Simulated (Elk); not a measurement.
# Magnetic state of CdCo3N from several starts, part 2 of 2

Does CdCo3N prefer parallel or opposed moments, or none?

Elk 11.2.3 (patched build); PBE; all-electron APW+lo, Dirac cores, scalar-relativistic bands.

So far. Step 2 (Start 1: ferro +++): After 21 cycles the largest moment stands at 1.10 μB.

### 3. Order 2, typed as ferri ++-

Reversing part of the moments tests the sign of the couplings between them.

Input file elk.in:

```
tasks
  0

xctype
  20

rgkmax
  7.0

nempty
  12

swidth
  0.005

reducebf
  0.5

epsengy
  1e-05

maxscl
  100

lmaxi
  2

spinpol
  .true.

sppath
  './'

avec
  7.26013879820 0.00000000000 0.00000000000
  0.00000000000 7.26013879820 0.00000000000
  0.00000000000 0.00000000000 7.26013879820

atoms
  3
  'Cd.in'
  1
  0.0000000000 0.0000000000 0.0000000000   0.000000 0.000000 0.000000
  'Co.in'
  3
  0.0000000000 0.5000000000 0.5000000000   0.000000 0.000000 -0.100000
  0.5000000000 0.0000000000 0.5000000000   0.000000 0.000000 -0.100000
  0.5000000000 0.5000000000 0.0000000000   0.000000 0.000000 0.100000
  'N.in'
  1
  0.5000000000 0.5000000000 0.5000000000   0.000000 0.000000 0.000000

ngridk
  6 6 6
```

On the command line:

```
$ OMP_NUM_THREADS=4 elk
```

Numbers of over 12 decimals in the logs are rounded to 6 here.

The log of the run:

```text
Warning(gndstate): failed to reach self-consistency after 100 loops
Warning(gndstate): core states of species 1 leak from the muffin-tin :   0.2474264577E-03
Warning(gndstate): core states of species 2 leak from the muffin-tin :   0.2876138218E-02

--- INFO.OUT ---
┌─────────────────────────┐
│ Elk code version 11.2.3 │
└─────────────────────────┘

All units are atomic (Hartree, Bohr, etc.)

┌─────────────────────────────────────────────────┐
│ Ground-state run starting from atomic densities │
└─────────────────────────────────────────────────┘

Lattice vectors :
   7.260138798       0.000000000       0.000000000
   0.000000000       7.260138798       0.000000000
   0.000000000       0.000000000       7.260138798

Species : 1 (Cd)
 muffin-tin radius :    2.600000000
 atomic positions (lattice), magnetic fields (Cartesian) :
  1 :   0.00000000  0.00000000  0.00000000    0.00000000  0.00000000  0.00000000

Species : 2 (Co)
 muffin-tin radius :    2.045753942
 atomic positions (lattice), magnetic fields (Cartesian) :
  1 :   0.00000000  0.50000000  0.50000000    0.00000000  0.00000000 -0.10000000
  2 :   0.50000000  0.00000000  0.50000000    0.00000000  0.00000000 -0.10000000
  3 :   0.50000000  0.50000000  0.00000000    0.00000000  0.00000000  0.10000000

Species : 3 (N)
 muffin-tin radius :    1.534315457
 atomic positions (lattice), magnetic fields (Cartesian) :
  1 :   0.50000000  0.50000000  0.50000000    0.00000000  0.00000000  0.00000000

Total number of atoms per unit cell :    5
Total muffin-tin volume :    196.3414967
 ratio of muffin-tin to unit cell volume :   0.5130708331

Spin treatment :
 spin-polarised
 global magnetic field (Cartesian) :    0.000000000       0.000000000       0.000000000
 collinear magnetisation in z-direction

Number of Bravais lattice symmetries :   48
Number of crystal symmetries         :   16
Crystal has inversion symmetry
Real symmetric eigensolver will be used

k-point grid :      6     6     6
k-point offset :    0.000000000       0.000000000       0.000000000
k-point set is reduced with full crystal symmetry group
Total number of k-points :       40

Muffin-tin radius times maximum |G+k| :    7.000000000
 using average radius
Maximum |G+k| for APW functions       :    3.407461097
Maximum (1/2)|G+k|²                   :    5.805395564
Maximum |G| for potential and density :    12.00000000
Constant for pseudocharge density :    8
 order of it for each species :   15  15  15
 order of it for pair densities of each species (exact exchange by exxq0 0: 15) :   15   9   4
Radial integration step length :    1

G-vector grid sizes :     28    28    28
Number of G-vectors :    11075

Maximum angular momentum used for
 APW functions            :    8
 outer part of muffin-tin :    6

Number of empty states         :     60
Total number of valence states :    190
Total number of core states    :     68

Third-order local-orbitals added for an l without core states : T
Total number of local-orbitals :     91

Exchange-correlation functional :     20     0     0
 Perdew-Burke-Ernzerhof, Phys. Rev. Lett. 77, 3865 (1996)
 gradient requirement :    1
 generalised gradient approximation (GGA)

Smearing type :    3
 Fermi-Dirac
Smearing width :   0.5000000000E-02
Effective electronic temperature (K) :    1578.875124

Mixing type :    3
 Broyden mixing, J. Phys. A: Math. Gen. 17, L317 (1984)

Kohn-Sham potential initialised from atomic data

┌──────────────────────────────┐
│ Self-consistent loop started │
└──────────────────────────────┘

[... earlier loops left out ...]

┌───────────────────┐
│ Loop number : 100 │
└───────────────────┘

Reached self-consistent loops maximum

Energies :
 Fermi                       :     0.340148
 sum of occupied eigenvalues :     -5787.6412566236
 electron kinetic            :      10163.992477972
 core electron kinetic       :      9563.0572164086
 Coulomb                     :     -19654.358919873
 Coulomb potential           :     -15508.228539583
 nuclear-nuclear             :     -1419.1641399658
 electron-nuclear            :     -21007.753043404
 Hartree                     :      2772.5582634969
 Madelung                    :     -11900.244650081
 xc potential                :     -443.36547542570
 xc effective B-field        :    -0.41733014330487E-01
 external B-field            :      0.000000
 exchange                    :     -334.11141107374
 correlation                 :     -6.681032
 electron entropic           :    -0.13162221703867E-01
 total energy                :     -9831.1720476139
 (external B-field energy excluded from total)

Density of states at Fermi energy :    154.1787063
 (states/Hartree/unit cell)

Estimated indirect band gap :   0.1521020931E-03
 from k-point 9 to k-point 8
Estimated direct band gap   :   0.4098566092E-02
 at k-point 30

Charges :
 core                        :    68.00000000
 valence                     :    68.00000000
 interstitial                :    7.142269262
 muffin-tins (core leakage)
  species : 1 (Cd)
   atom 1                    :    46.92291558     (  0.2474264577E-03)
  species : 2 (Co)
   atom 1                    :    25.40068828     (  0.2876138218E-02)
   atom 2                    :    25.40068828     (  0.2876138218E-02)
   atom 3                    :    25.38589055     (  0.2870732123E-02)
  species : 3 (N)
   atom 1                    :    5.747548042     (  0.2818398953E-05)
 total in muffin-tins        :    128.8577307
 total calculated charge     :    135.9903771
 total charge                :    136.0000000
[...]
Moments :
 interstitial                :  -0.8245294689E-03
 muffin-tins
  species : 1 (Cd)
   atom 1                    :  -0.3352028686E-02
  species : 2 (Co)
   atom 1                    :   0.5805383940
   atom 2                    :   0.5805383940
   atom 3                    :   -1.017533289
  species : 3 (N)
   atom 1                    :  -0.5842518862E-03
 total in muffin-tins        :   0.1396072179
 total moment                :   0.1387826885

┌──────────────────────────────┐
│ Self-consistent loop stopped │
└──────────────────────────────┘

Warning : core states of species 1 leak from the muffin-tin :   0.2474264577E-03

Warning : core states of species 2 leak from the muffin-tin :   0.2876138218E-02

Wrote STATE.OUT
```

Run time: 19 min. Hardware: 4 threads of Arm Neoverse V1, shared host; peak memory 0.45 GiB.

The run stopped without converging, so none of its numbers is a property of the system.

A smaller mixing step or another start is the usual next try.

After 100 loops the RMS change of the potential stands at 3e-04 Ha, and it does not fall steadily.

### 4. Start 3: no spin polarisation

This run holds no moments, which gives a state to set the others against.

Input file elk.in:

```
tasks
  0

xctype
  20

rgkmax
  7.0

nempty
  12

swidth
  0.005

epsengy
  1e-05

maxscl
  100

lmaxi
  2

sppath
  './'

avec
  7.26013879820 0.00000000000 0.00000000000
  0.00000000000 7.26013879820 0.00000000000
  0.00000000000 0.00000000000 7.26013879820

atoms
  3
  'Cd.in'
  1
  0.0000000000 0.0000000000 0.0000000000   0.000000 0.000000 0.000000
  'Co.in'
  3
  0.0000000000 0.5000000000 0.5000000000   0.000000 0.000000 0.000000
  0.5000000000 0.0000000000 0.5000000000   0.000000 0.000000 0.000000
  0.5000000000 0.5000000000 0.0000000000   0.000000 0.000000 0.000000
  'N.in'
  1
  0.5000000000 0.5000000000 0.5000000000   0.000000 0.000000 0.000000

ngridk
  6 6 6
```

On the command line:

```
$ OMP_NUM_THREADS=4 elk
```

The log of the run:

```text
Warning(gndstate): core states of species 1 leak from the muffin-tin :   0.2473278499E-03
Warning(gndstate): core states of species 2 leak from the muffin-tin :   0.2875408826E-02

--- INFO.OUT ---
┌─────────────────────────┐
│ Elk code version 11.2.3 │
└─────────────────────────┘

All units are atomic (Hartree, Bohr, etc.)

┌─────────────────────────────────────────────────┐
│ Ground-state run starting from atomic densities │
└─────────────────────────────────────────────────┘

Lattice vectors :
[...]
atom 3                    :    25.40189495     (  0.2875408826E-02)
  species : 3 (N)
   atom 1                    :    5.740209530     (  0.2816383113E-05)
 total in muffin-tins        :    128.8637387
 total calculated charge     :    135.9904281
 total charge                :    136.0000000
 error                       :   0.9571852681E-02

┌──────────────────────────────┐
│ Self-consistent loop stopped │
└──────────────────────────────┘

Warning : core states of species 1 leak from the muffin-tin :   0.2473278499E-03

Warning : core states of species 2 leak from the muffin-tin :   0.2875408826E-02

Wrote STATE.OUT

[key lines of the parts left out:]
total energy                :     -9831.1672486987
```

Run time: 16 s. Hardware: 4 threads; peak memory 0.16 GiB; 55 s of CPU time.

Read from the output:

- density of states at the Fermi level: 6.979 states/eV/cell
- final state: non-magnetic (no spin polarisation)

It lies 55.8 meV a seeded atom over the first start.

### 5. An attempt with other settings

A slip in the input shows what the program catches and what it lets pass.

Input file elk.in:

```
tasks
  0

xctype
  20

rgkmax
  7.0

nempty
  12

swidth
  0.005

reducebf
  0.5

epsengy
  1e-05

maxscl
  60

lmaxi
  2

spinpol
  .true.

sppath
  './'

avec
  7.26013879820 0.00000000000 0.00000000000
  0.00000000000 7.26013879820 0.00000000000
  0.00000000000 0.00000000000 7.26013879820

atoms
  3
  'Cd.in'
  1
  0.0000000000 0.0000000000 0.0000000000   0.000000 0.000000 0.000000
  'Co.in'
  3
  0.0000000000 0.5000000000 0.5000000000   0.000000 0.000000 -0.100000
  0.5000000000 0.0000000000 0.5000000000   0.000000 0.000000 -0.100000
  0.5000000000 0.5000000000 0.0000000000   0.000000 0.000000 -0.100000
  'N.in'
  1
  0.5000000000 0.5000000000 0.5000000000   0.000000 0.000000 0.000000

ngridk
  1 1 1
```

On the command line:

```
$ OMP_NUM_THREADS=4 elk
```

The log of the run:

```text
Warning(gndstate): core states of species 1 leak from the muffin-tin :   0.2507811192E-03
Warning(gndstate): core states of species 2 leak from the muffin-tin :   0.2961852848E-02

--- INFO.OUT ---
┌─────────────────────────┐
│ Elk code version 11.2.3 │
└─────────────────────────┘

All units are atomic (Hartree, Bohr, etc.)

┌─────────────────────────────────────────────────┐
│ Ground-state run starting from atomic densities │
└─────────────────────────────────────────────────┘

Lattice vectors :
   7.260138798       0.000000000       0.000000000
   0.000000000       7.260138798       0.000000000
   0.000000000       0.000000000       7.260138798

Species : 1 (Cd)
 parameters loaded from : Cd.in
 name : cadmium
 nuclear charge    :   -48.00000000
 electronic charge :    48.00000000
 atomic mass :    204912.7176
 muffin-tin radius :    2.600000000
 number of radial points in muffin-tin :   1193
 inner part over the whole radius :   0.9972693929E-02
 number on inner part of muffin-tin    :    850
 approximate nuclear radius :   0.8708852602E-04
 number of mesh points to nuclear radius :    426
 atomic positions (lattice), magnetic fields (Cartesian) :
  1 :   0.00000000  0.00000000  0.00000000    0.00000000  0.00000000  0.00000000

Species : 2 (Co)
 parameters loaded from : Co.in
 name : cobalt
 nuclear charge    :   -27.00000000
 electronic charge :    27.00000000
 atomic mass :    107428.6517
 muffin-tin radius :    2.045753942
 number of radial points in muffin-tin :    993
 inner part over the whole radius :   0.9999440193E-02
 number on inner part of muffin-tin    :    698
 approximate nuclear radius :   0.7243775530E-04
 number of mesh points to nuclear radius :    337
 atomic positions (lattice), magnetic fields (Cartesian) :
  1 :   0.00000000  0.50000000  0.50000000    0.00000000  0.00000000 -0.10000000
  2 :   0.50000000  0.00000000  0.50000000    0.00000000  0.00000000 -0.10000000
  3 :   0.50000000  0.50000000  0.00000000    0.00000000  0.00000000 -0.10000000

Species : 3 (N)
 parameters loaded from : N.in
 name : nitrogen
 nuclear charge    :   -7.000000000
 electronic charge :    7.000000000
 atomic mass :    25532.65216
 muffin-tin radius :    1.534315457
 number of radial points in muffin-tin :    593
 inner part over the whole radius :   0.9930328995E-02
 number on inner part of muffin-tin    :    405
 approximate nuclear radius :   0.4939692610E-04
 number of mesh points to nuclear radius :    171
 atomic positions (lattice), magnetic fields (Cartesian) :
  1 :   0.50000000  0.50000000  0.50000000    0.00000000  0.00000000  0.00000000

Total number of atoms per unit cell :    5
Total muffin-tin volume :    196.3414967
 ratio of muffin-tin to unit cell volume :   0.5130708331

Spin treatment :
 spin-polarised
 global magnetic field (Cartesian) :    0.000000000       0.000000000       0.000000000
 collinear magnetisation in z-direction

Number of Bravais lattice symmetries :   48
Number of crystal symmetries         :   48
Crystal has inversion symmetry
Real symmetric eigensolver will be used

k-point grid :      1     1     1
k-point offset :    0.000000000       0.000000000       0.000000000
k-point set is reduced with full crystal symmetry group
Total number of k-points :        1

Muffin-tin radius times maximum |G+k| :    7.000000000
 using average radius
Maximum |G+k| for APW functions       :    3.407461097
Maximum (1/2)|G+k|²                   :    5.805395564
Maximum |G| for potential and density :    12.00000000
Constant for pseudocharge density :    8
 order of it for each species :   15  15  15
 order of it for pair densities of each species (exact exchange by exxq0 0: 15) :   15   9   4
Radial integration step length :    1

G-vector grid sizes :     28    28    28
Number of G-vectors :    11075

Maximum angular momentum used for
 APW functions            :    8
 outer part of muffin-tin :    6
 inner part of muffin-tin :    2

Number of empty states         :     60
Total number of valence states :    190
Total number of core states    :     68

Third-order local-orbitals added for an l without core states : T
Total number of local-orbitals :     91

Exchange-correlation functional :     20     0     0
 Perdew-Burke-Ernzerhof, Phys. Rev. Lett. 77, 3865 (1996)
 gradient requirement :    1
 generalised gradient approximation (GGA)

Smearing type :    3
 Fermi-Dirac
Smearing width :   0.5000000000E-02
Effective electronic temperature (K) :    1578.875124

Mixing type :    3
 Broyden mixing, J. Phys. A: Math. Gen. 17, L317 (1984)

Kohn-Sham potential initialised from atomic data

┌──────────────────────────────┐
│ Self-consistent loop started │
└──────────────────────────────┘

[... earlier loops left out ...]

┌──────────────────┐
│ Loop number : 21 │
└──────────────────┘

Energies :
 Fermi                       :     0.389638
 sum of occupied eigenvalues :     -5784.7207196231
 electron kinetic            :      10164.746521365
 core electron kinetic       :      9562.6939645764
 Coulomb                     :     -19654.634985334
 Coulomb potential           :     -15505.633695452
 nuclear-nuclear             :     -1419.1641399658
 electron-nuclear            :     -21011.308377744
 Hartree                     :      2775.8375323759
 Madelung                    :     -11901.818137608
 xc potential                :     -443.67414005452
 xc effective B-field        :    -0.159405
 external B-field            :      0.000000
 exchange                    :     -334.40835855982
 correlation                 :     -6.675296
 electron entropic           :    -0.15589406620248E-02
 total energy                :     -9830.9736773599
 (external B-field energy excluded from total)

Density of states at Fermi energy :    10.21090874
 (states/Hartree/unit cell)

Estimated indirect band gap :   0.4671176325E-01
 from k-point 1 to k-point 1
Estimated direct band gap   :   0.4671176325E-01
 at k-point 1

Charges :
 core                        :    68.00000000
 valence                     :    68.00000000
 interstitial                :    7.096107636
 muffin-tins (core leakage)
  species : 1 (Cd)
   atom 1                    :    46.69964130     (  0.2507811192E-03)
  species : 2 (Co)
   atom 1                    :    25.47494711     (  0.2961852848E-02)
   atom 2                    :    25.47494711     (  0.2961852848E-02)
   atom 3                    :    25.47494711     (  0.2961852848E-02)
  species : 3 (N)
   atom 1                    :    5.779409719     (  0.2822666767E-05)
 total in muffin-tins        :    128.9038924
 total calculated charge     :    135.9901977
 total charge                :    136.0000000
 error                       :   0.9802268824E-02

Moments :
 interstitial                :  -0.1193158025
 muffin-tins
  species : 1 (Cd)
   atom 1                    :  -0.4575069013E-01
  species : 2 (Co)
   atom 1                    :    1.395845574
   atom 2                    :    1.395845574
   atom 3                    :    1.395845574
  species : 3 (N)
   atom 1                    :  -0.2325658677E-01
 total in muffin-tins        :    4.118529444
 total moment                :    3.999213642

┌──────────────────────────────┐
│ Self-consistent loop stopped │
└──────────────────────────────┘

Warning : core states of species 1 leak from the muffin-tin :   0.2507811192E-03

Warning : core states of species 2 leak from the muffin-tin :   0.2961852848E-02

Wrote STATE.OUT
```

Elapsed: 12 s, on 4 threads; peak memory 0.39 GiB.

The run converged, but its input is faulty, so its numbers are not to be trusted.

The fault in the input: one k-point for a small cell.

The largest moment is 1.40 μB against 1.10 μB in the first run, and the free energy lies +5.43 eV from it.

A single point can't sample the zone of a small cell; the mesh must follow the cell's size.

### 6. Energies of the orders

These are free energies at a smearing of 0.136 eV, so its entropy term is in the differences. They are divided by the number of seeded atoms, so that cells of unlike size compare.

Orders:

```tsv
start	final state	typed order kept	energy over the lowest (meV a seeded atom)	largest sphere moment (μB)	net moment (μB a primitive cell)	DOS at the Fermi level (states/eV a primitive cell)	mesh matched	CPU time (s)
ferro +++	ferromagnetic	yes	0	1.101	3.239	4.763	yes	475.7
no spin polarisation	non-magnetic	-	55.83	0	0	6.979	yes	54.88
```

### 7. Results

```
lower run                          : with moments
largest site moment                : 1.10 μB
next state                         : non-magnetic, 55.8 meV a seeded atom higher
energy gained by spin polarisation : 55.8 meV a seeded atom
```

No opposed order could be compared. The parallel start holds moments up to 1.10 μB. 1 start gave no converged result and is missing from the ranking; a lower order may hide there. No antiferromagnetic order was obtained, so the session says nothing on how the moments order. With a GGA and lmaxo under 10 this build's totals carry angular errors that reach some ten meV an atom in oxides, so smaller differences are in doubt.

[Logs and program files are shortened in this print: banners, set-up blocks, solver, clock and traceback lines can be left out without a mark of their own.]

[Logs are printed without paths, hosts, clocks, repeated set-up lines and the standing remarks that a program may print on its own settings, such as how far it seeks lower states.]

[Hosts, paths, dates, database ids (printed as entryN), source tags and the programs' standing remarks are cut or masked in the printed files.]

[Where a cell is said to come from a database of computed structures, the database is the Materials Project.]
